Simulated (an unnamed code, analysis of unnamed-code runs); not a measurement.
# An added hole started on Cr in KCrF6 (R-3), part 2 of 2

Aim: the energy barrier that a trapped hole meets when it moves from one Cr atom to another one nearby in KCrF6 (R-3). The model is a cell of 64 host atoms.

unnamed code; plane-wave PAW DFT, PBEsol+U; relaxation of all atoms of a supercell at fixed charge in a uniform background; PAW set soft_1.

So far. Step 2 (The cell without the carrier): The largest displacement from an ideal site is 0.036 Å. The cell has lost symmetry on the way: at this sampling the host distorts without any carrier, the carrier can change that, and the distances below mix its own distortion with the host's.

## Step 3: The hole on the first site

The nearest neighbour or neighbours of the site start displaced and the site's starting moment is changed by the carrier's spin, since a carrier doesn't trap itself in the undistorted lattice.

The input, A.relax/input.yaml:

```yaml
crystal:
  lattice:
    - [7.44289744, 4.29715884, 4.81606847]
    - [-7.44289744, 4.29715884, 4.81606847]
    - [0.0, -8.59431768, 4.81606847]
  atoms:
    - { symbol: K, position: [-8.7e-05, -0.000865, 0.001975] }
    - { symbol: Cr, position: [0.250704, 0.250311, 0.2504], spin: 1.0 }
    - { symbol: F, position: [0.293471, 0.126333, 0.121609] }
    - { symbol: F, position: [0.124622, 0.120266, 0.289308] }
    - { symbol: F, position: [0.37852, 0.208326, 0.376029] }
    - { symbol: F, position: [0.376799, 0.380379, 0.211514] }
    - { symbol: F, position: [0.207948, 0.374402, 0.379124] }
    - { symbol: F, position: [0.122821, 0.292274, 0.124803] }
    - { symbol: K, position: [0.001003, 0.001754, 0.498132] }
    - { symbol: Cr, position: [0.250552, 0.24998, 0.750108], spin: 1.0 }
    - { symbol: F, position: [0.290385, 0.123262, 0.6215] }
    - { symbol: F, position: [0.126213, 0.122378, 0.793886] }
    - { symbol: F, position: [0.380513, 0.209973, 0.875284] }
    - { symbol: F, position: [0.374846, 0.377584, 0.706305] }
    - { symbol: F, position: [0.210725, 0.376695, 0.878764] }
    - { symbol: F, position: [0.120549, 0.289979, 0.624933] }
    - { symbol: K, position: [0.001608, 0.501139, -0.001503] }
    - { symbol: Cr, position: [0.250538, 0.750225, 0.250205], spin: 1.0 }
    - { symbol: F, position: [0.291561, 0.624563, 0.121513] }
    - { symbol: F, position: [0.125705, 0.621673, 0.292252] }
    - { symbol: F, position: [0.379861, 0.709677, 0.375642] }
    - { symbol: F, position: [0.375421, 0.878715, 0.208159] }
    - { symbol: F, position: [0.209464, 0.875855, 0.378848] }
    - { symbol: F, position: [0.121269, 0.790777, 0.124729] }
    - { symbol: K, position: [0.000195, 0.499301, 0.501861] }
    - { symbol: Cr, position: [0.250916, 0.750368, 0.750376], spin: 1.0 }
    - { symbol: F, position: [0.29206, 0.625503, 0.62108] }
    - { symbol: F, position: [0.124642, 0.621186, 0.790177] }
    - { symbol: F, position: [0.37879, 0.707652, 0.875335] }
    - { symbol: F, position: [0.377326, 0.879458, 0.710631] }
    - { symbol: F, position: [0.209789, 0.875261, 0.879653] }
    - { symbol: F, position: [0.123036, 0.793119, 0.625492] }
    - { symbol: K, position: [0.501291, 0.001111, -0.001297] }
    - { symbol: Cr, position: [0.750522, 0.250375, 0.250068], spin: 1.0 }
    - { symbol: F, position: [0.79108, 0.123948, 0.121809] }
    - { symbol: F, position: [0.626397, 0.122448, 0.293692] }
    - { symbol: F, position: [0.880697, 0.210949, 0.375608] }
    - { symbol: F, position: [0.874605, 0.378294, 0.206415] }
    - { symbol: F, position: [0.709944, 0.376714, 0.378374] }
    - { symbol: F, position: [0.620383, 0.289794, 0.124492] }
    - { symbol: K, position: [0.500044, -0.000773, 0.501909] }
    - { symbol: Cr, position: [0.750652, 0.250473, 0.750301], spin: 1.0 }
    - { symbol: F, position: [0.792299, 0.12577, 0.621237] }
    - { symbol: F, position: [0.624339, 0.121176, 0.789803] }
    - { symbol: F, position: [0.878455, 0.207994, 0.875593] }
    - { symbol: F, position: [0.877058, 0.379728, 0.710831] }
    - { symbol: F, position: [0.708945, 0.375137, 0.879325] }
    - { symbol: F, position: [0.622939, 0.293014, 0.624992] }
    - { symbol: K, position: [0.499934, 0.498701, 0.002227] }
    - { symbol: Cr, position: [0.750751, 0.75031, 0.250069], spin: 1.0 }
    - { symbol: F, position: [0.793004, 0.626145, 0.121089] }
    - { symbol: F, position: [0.624126, 0.620649, 0.288804] }
    - { symbol: F, position: [0.878236, 0.707604, 0.375492] }
    - { symbol: F, position: [0.877329, 0.880055, 0.211359] }
    - { symbol: F, position: [0.708524, 0.874568, 0.379041] }
    - { symbol: F, position: [0.623243, 0.792998, 0.124656] }
    - { symbol: K, position: [0.501309, 0.501535, 0.498424] }
    - { symbol: Cr, position: [0.750739, 0.75019, 0.750015] }
    - { symbol: F, position: [0.788706, 0.630038, 0.629546] }
    - { symbol: F, position: [0.633153, 0.63029, 0.791668] }
    - { symbol: F, position: [0.873105, 0.713053, 0.868893] }
    - { symbol: F, position: [0.868248, 0.870184, 0.708361] }
    - { symbol: F, position: [0.712787, 0.870368, 0.870468] }
    - { symbol: F, position: [0.628398, 0.787282, 0.63103] }
total_charge: 1
basis:
  ecutwfc: 420
  xc_grid: 2
hamiltonian:
  xc: pbesol
  hubbard:
    sites: [{ species: Cr, l: d, u_eff: 4.0 }]
    projectors: ortho-atomic
  pseudopotentials: { kind: paw, paw: { folder: soft_1 }, xc_functional: pbe }
kpoints:
  mp_grid: { grid: [1, 1, 1] }
magnetization:
  spin_polarized: true
  initial_magnetization: 7
  spin_locking: { lock_magnetization: hard }
scf:
  occupations: { method: fermi_dirac, width: 0.01 }
  max_iter: 120
  lower_state_search: "off"
output:
  forces: true
relax:
  f_tol: 0.015
  max_steps: 70
  escape_saddle: false
checkpoint:
  write: "../A.relax.run"
  compress: false
  write_wavefunctions: true
  write_every: 100000
```

The run is started by

```sh
$ dft run input.yaml --threads 8 --pin off --max-ram 17899MiB --backend cpu --events-out ev --progress --plain --runs-dir out
```

Numbers of over 12 decimals in the logs are rounded to 6 here.

Output:

```text
[...]
Crystal: 64 atoms, lattice volume = 924.203 Å³
Basis set: ecut = 420 eV, 18131 PW (Γ), exchange–correlation on 144×144×144 points (8 copies of the dense FFT grid, shifted against one another)
Bands: 327, of which v1, the nominal top of the filled ones, is band 260 counted from 1 (259 counted from 0)
Symmetry: 1 space group operations
[...]
k-points: 1
[...]
Starting moments: Σ|m| = 7 μB on 7 of 64 sites
[...]
SCF iter   1: F=—  HF=-77358.493499 eV  |F-HF|=—  |Δ(HF+E_count)|=         —  Δρ=7.11e-2 (↑7.11e-2 ↓5.63e-2)  dr2=1.61e2  dr2_m=1.00e0  M=7.000 μB ∫|m|=10.259 μB  β_m=0.30  ethr=3.10e-3  ⟨swp⟩=5.5  Hψ=2428  notcnv=0  defer=52
[...]
SCF iter  63: F=-77336.204900 eV  HF=-77336.204901 eV  |F-HF|=1.55e-7  |Δ(HF+E_count)|=   5.14e-7  Δρ=1.48e-5 (↑1.48e-5 ↓7.31e-6)  dr2=1.37e-6  dr2_m=7.87e-7  M=7.000 μB ∫|m|=9.729 μB  ethr=1.08e-9  ⟨swp⟩=1.5  Hψ=1881  notcnv=0
SCF 1 converged in 63 iterations: F = -77336.204900 eV  dr2 = 1.37e-6
[...]
relax step   1: F+E_penalty+E_count = -77336.20490043 eV  Δ(F+E_penalty+E_count) = +0.000e0 eV  max|allowed force component| = 2.408e0 eV/Å  Δτ_max = 0.0000 Å  (63 SCF iters, dr2 threshold 5.63e-6 eV, accepted)
[...]
relax step   2: F+E_penalty+E_count = -77336.72147428 eV  Δ(F+E_penalty+E_count) = -5.166e-1 eV  max|allowed force component| = 1.057e0 eV/Å  Δτ_max = 0.1950 Å  (18 SCF iters, dr2 threshold 1.00e-4 eV, accepted)
relax step   3: F+E_penalty+E_count = -77336.90657950 eV  Δ(F+E_penalty+E_count) = -1.851e-1 eV  max|allowed force component| = 3.382e-1 eV/Å  Δτ_max = 0.0782 Å  (23 SCF iters, dr2 threshold 6.98e-5 eV, accepted)
relax step   4: F+E_penalty+E_count = -77336.95180394 eV  Δ(F+E_penalty+E_count) = -4.522e-2 eV  max|allowed force component| = 3.864e-2 eV/Å  Δτ_max = 0.0741 Å  (45 SCF iters, dr2 threshold 1.17e-5 eV, accepted)
relax step   5: F+E_penalty+E_count = -77336.95691662 eV  Δ(F+E_penalty+E_count) = -5.113e-3 eV  max|allowed force component| = 2.138e-2 eV/Å  Δτ_max = 0.0334 Å  (47 SCF iters, accepted)
SCF iter   1: F=—  HF=-77336.990302 eV  |F-HF|=—  |Δ(HF+E_count)|=         —  Δρ=8.17e-3 (↑8.17e-3 ↓4.97e-4)  dr2=1.25e0  dr2_m=1.42e-1  M=7.000 μB ∫|m|=10.134 μB  β_m=0.30  ethr=1.29e-3  ⟨swp⟩=3.0  Hψ=1120  notcnv=0  defer=86
[...]
SCF iter  62: F=-77336.957695 eV  HF=-77336.957695 eV  |F-HF|=4.02e-8  |Δ(HF+E_count)|=   2.18e-8  Δρ=2.73e-6 (↑2.73e-6 ↓1.73e-6)  dr2=8.73e-8  dr2_m=1.63e-8  M=7.000 μB ∫|m|=9.934 μB  ethr=1.93e-11  ⟨swp⟩=1.5  Hψ=1710  notcnv=0
SCF 6 converged in 62 iterations: F = -77336.957695 eV  dr2 = 8.73e-8
relax step   6: F+E_penalty+E_count = -77336.95769504 eV  Δ(F+E_penalty+E_count) = -7.784e-4 eV  max|allowed force component| = 4.776e-3 eV/Å  Δτ_max = 0.0140 Å  (62 SCF iters, accepted)
NSCF: frozen V_eff on 1 k-points
[...]
SCF converged after 62 iterations
[...]
Magnetization: 7.0000 μB (263.0000 up, 256.0000 down)
Absolute magnetization: 9.9737 μB (∫|ρ↑−ρ↓|, with the PAW one-centre terms)
[...]
Per-site moments (μB) at R_I (Å): [(0.000416142, 1.176190), (0.832353, 0.728837), (-0.023681, 0.728837), [... 61 left out ...]
Free energy (F): -77336.957695 eV
[...]
Internal energy: -77336.935590 eV  (E = F + TS)
E sigma→0 (E₀):  -77336.946643 eV
Entropy (-TS):   -0.022105 eV (-0.345 meV/atom)
Fermi energy:    1.089071 (↑ 1.089071, ↓ 1.600210) eV
[...]
--- Forces (eV/Å), atoms counted from 1 ---
  atom   1  K     -0.00009147     0.00054385    -0.00004228
  atom   2  Cr    -0.00043905     0.00004243     0.00036645
  [... 23 atoms left out ...]
  atom  26  Cr     0.00055061    -0.00033490    -0.00013773
  atom  27  F     -0.00064975    -0.00036832     0.00218175
  [... 1 atom left out ...]
  atom  29  F      0.00458070    -0.00170979     0.00451165
  atom  30  F      0.00061017     0.00319985     0.00269639
  [... 2 atoms left out ...]
  atom  33  K      0.00090450    -0.00002165     0.00059827
  [... 23 atoms left out ...]
  atom  57  K      0.00014073    -0.00057074    -0.00018522
  atom  58  Cr    -0.00044312     0.00054084     0.00045114
  [... 1 atom left out ...]
  atom  60  F      0.00019891     0.00338790     0.00157587
  [... 2 atoms left out ...]
  atom  63  F      0.00437985     0.00272070    -0.00402538
  atom  64  F      0.00422813    -0.00277171     0.00424884
  max |Σ_I F_I| component: 6.83e-7 eV/Å
--- Band table (eV) ---
[...]
Occupation matrices written to <dir>
--- Relaxed structure (6 steps of the walk, 6 accepted, 0 SCFs on fresh bases) ---
  F+E_penalty+E_count = -77336.95769504 eV   max|allowed force component| = 4.776e-3 eV/Å
  atoms:
    - { symbol: K, position: [5.588842239924631e-5, -0.000725, 0.001593] }
    - { symbol: Cr, position: [0.250672, 0.250265, 0.250203] }
    [... 23 atoms left out ...]
    - { symbol: Cr, position: [0.250671, 0.750276, 0.750194] }
    - { symbol: F, position: [0.291323, 0.625308, 0.621342] }
    [... 1 atom left out ...]
    - { symbol: F, position: [0.378178, 0.707776, 0.874855] }
    - { symbol: F, position: [0.376635, 0.878555, 0.710031] }
    [... 2 atoms left out ...]
    - { symbol: K, position: [0.500894, 0.001168, -0.001095] }
    [... 23 atoms left out ...]
    - { symbol: K, position: [0.501284, 0.501313, 0.498794] }
    - { symbol: Cr, position: [0.750679, 0.750270, 0.750190] }
    [... 1 atom left out ...]
    - { symbol: F, position: [0.626333, 0.622604, 0.792934] }
    [... 2 atoms left out ...]
    - { symbol: F, position: [0.710051, 0.876216, 0.878180] }
    - { symbol: F, position: [0.621545, 0.790236, 0.624884] }
```

The job ended after 2.5 min (8 threads of Arm Neoverse V2, shared host; peak memory 2 GiB).

Step by step:

```tsv
step	energy less that of the first step (eV)	largest force component (eV/Å)
1	0.0000	2.4077
2	-0.5166	1.0567
3	-0.7017	0.3382
4	-0.7469	0.0386
5	-0.7520	0.0214
6	-0.7528	0.0048
```

The atoms that moved most (Å):

```tsv
atom	dx	dy	dz	length
F63	-0.064	-0.053	0.052	0.098
F60	0.006	-0.073	-0.064	0.097
F62	-0.008	0.070	0.066	0.096
F61	0.071	-0.039	0.051	0.095
F64	-0.073	0.036	-0.048	0.095
F59	0.062	0.050	-0.050	0.094
F48	0.009	-0.002	-0.006	0.011
F30	0.002	-0.002	-0.011	0.011
```

The moves above count from the input, in which the site's nearest neighbours were already displaced; the distances below compare with the cell without the carrier.

Distances from Cr58 without and with the hole:

```tsv
atom	without (Å)	with (Å)
F60	1.77	1.77
F62	1.77	1.77
F59	1.77	1.77
F63	1.77	1.77
F61	1.78	1.77
F64	1.78	1.77
```

The largest changes of the moments are -0.07 μB on Cr50, -0.07 μB on Cr26 and -0.07 μB on Cr42. The carrier did not stay on the chosen site.

## Step 4: What came out

| Item | Value |
| --- | --- |
| carrier trapped on the chosen site | no |
| size of the moment change on that site | 0.07 μB |

**Reading.** With PBEsol+U (4 eV) (Cr d 4.0 eV) the hole does not stay on the chosen Cr atom: it is spread over about 19 atoms in effect, so no hop between such sites was computed. The magnetic order was assumed and need not be the ground state; parallel spins on neighbours help a carrier to spread. The search for lower electronic states was switched off. Another U, a hybrid or another start may give another answer. Limits: sampling at the zone centre alone can move energies of charged and open-shell states by tenths of an eV or more in cells of this size; gap and trapping depend on the U chosen (Cr d 4.0 eV).

[Logs are printed without paths, hosts, clocks, repeated set-up lines and the standing remarks that a program may print on its own settings, such as how far it seeks lower states.]

[Hosts, paths, dates, database ids (printed as entryN), source tags and the programs' standing remarks are cut or masked in the printed files.]
